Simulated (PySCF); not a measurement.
**Exercise with solution: oscillator strength and radiative lifetime**

1,1-difluoropropane (C₃H₆F₂), SMILES CCC(F)F.

Geometry optimised at B3LYP-D3(BJ)/def2-SVP. Other conformers were not sampled.

TDA-LC-ωPBE/def2-SVPD in PySCF puts the first singlet state with f over 0.02 at 9.74 eV (vertical), with the transition dipole (0.269, 0.335, 0.000) in atomic units.

**Question.** Find the oscillator strength, the wavelength and the radiative lifetime that this transition would have in vacuum if emission retraced absorption.

**Answer.** 
|μ|² = 0.1846 au, so |μ| = 1.09 D. ΔE = 9.74/27.211 = 0.3579 hartree. f = (2/3) ΔE |μ|² = 0.044 (the program prints 0.044).
λ = 1239.84/9.74 = 127 nm; ν = 78558 cm⁻¹.
Einstein's coefficient A = 0.6670 ν² f s⁻¹ (ν in cm⁻¹) = 1.8e8 s⁻¹, so τ = 1/A = 5.5 ns. This state is S1. The figure is the radiative limit of this one transition; relaxation, internal conversion, crossing to triplets and a medium change what is measured.
